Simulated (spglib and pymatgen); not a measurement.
Film: Eu2O3, P-3m1 (No. 164), a = b = 3.7883 Å, c = 5.8208 Å, α = β = 90.00°, γ = 120.00°.

Substrate: InP, F-43m (No. 216), a = b = c = 5.9039 Å, α = β = γ = 90.00°; face (110).

Problem. Find a small coincidence cell for low-index faces of Eu2O3 on InP (110), and its misfit.

Solution. This is not unique; one that fits is lattice matching after Zur and McGill, cells up to 250 Å², about 3 % in length and 1 % in angle, strain as put on the film; geometry alone, chemistry at the interface ignored.

```json
[
 {"film face": "(001)", "film meshes": "none", "substrate meshes": "–", "area (Å²)": "–", "side 1 (Å)": "–", "side 2 (Å)": "–", "angle (°)": "–", "strain 1 (%)": "–", "strain 2 (%)": "–"},
 {"film face": "(100)", "film meshes": "8", "substrate meshes": "7", "area (Å²)": "172.5", "side 1 (Å)": "12.52", "side 2 (Å)": "13.85", "angle (°)": "84.2", "strain 1 (%)": "-1.9", "strain 2 (%)": "-0.3"},
 {"film face": "(110)", "film meshes": "5", "substrate meshes": "8", "area (Å²)": "197.2", "side 1 (Å)": "5.90", "side 2 (Å)": "33.40", "angle (°)": "90.0", "strain 1 (%)": "+1.4", "strain 2 (%)": "+1.8"},
 {"film face": "(012)", "film meshes": "none", "substrate meshes": "–", "area (Å²)": "–", "side 1 (Å)": "–", "side 2 (Å)": "–", "angle (°)": "–", "strain 1 (%)": "–", "strain 2 (%)": "–"}
]
```

InP: Coordinates from mp-20351 of the Materials Project (computed, not measured).

Coordinates from mp-1017564 of the Materials Project (computed, not measured). (spglib and pymatgen; tolerance 0.01 Å.)
